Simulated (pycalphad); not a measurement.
Source of the numbers: pycalphad with the COST 507 light-alloy database (1999); pressure 1 atm. The data set is of 1999 and partly superseded. Phase fractions are per mole of atoms.

Problem. Give the equilibrium state of Zn-58.95Sn (at.%) at 420 K.

Solution. bct (Sn), fraction 0.592, with 99.57 Sn at.%; hcp (Zn), fraction 0.408, with 0.01 Sn at.%.

Problem. Give the equilibrium state of Zn-58.95Sn (at.%) at 580 K.

Solution. liquid, fraction 0.972, with 60.6 Sn at.%; hcp (Zn), fraction 0.028, with 0.16 Sn at.%.
